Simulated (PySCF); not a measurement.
B(H)(Br)(Et) (C₂H₆BBr), SMILES CCBBr.

The structure is a stationary point at PBE0-D3(BJ)/def2-SVP. One conformer was computed; it need not be the lowest.

Two levels are set side by side: PBE/def2-TZVP (PySCF) and r2SCAN/def2-TZVP (PySCF). Same geometry, gas phase. Differences are taken from unrounded values.

| quantity | r2SCAN | PBE | PBE minus r2SCAN |
|---|---|---|---|
| orbital gap (eV) | 4.92 | 4.29 | -0.62 |
| highest occupied level (eV) | -6.96 | -6.67 | 0.29 |
| lowest empty level (eV) | -2.04 | -2.37 | -0.34 |
| dipole moment (D) | 1.47 | 1.35 | -0.12 |
| mean polarisability (bohr³) | 59.4 | 61.1 | 1.7 |

Rough cost on one machine, each run with all the roots and properties that it gave: r2SCAN against PBE about 4 times.
